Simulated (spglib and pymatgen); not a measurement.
Eu11(ZnSb2)6 structure problem

Eu$_{11}$(ZnSb$_{2}$)$_{6}$: monoclinic, a = 31.5575 Å, b = 4.7971 Å, c = 12.1496 Å, α = 90.00°, β = 109.70°, γ = 90.00°.

Q: Compute d for (-2 -1 3) and (122) and their interplanar angle.

A: d(-2 -1 3) = 3.088 Å, d(122) = 2.185 Å, angle between normals 107.4°; both lie in the zone [-8 7 -3].

Q: Compute d for (-1 0 3) and (213) and their interplanar angle.

A: d(-1 0 3) = 3.954 Å, d(213) = 2.788 Å, angle between normals 40.0°; both lie in the zone [-3 9 -1].

Q: Compute d for (132) and (230) and their interplanar angle.

A: d(132) = 1.531 Å, d(230) = 1.590 Å, angle between normals 14.8°; both lie in the zone [-6 4 -3].

Structure: Materials Project mp-1193786, relaxed with DFT. Analysis: spglib and pymatgen, 0.01 Å.
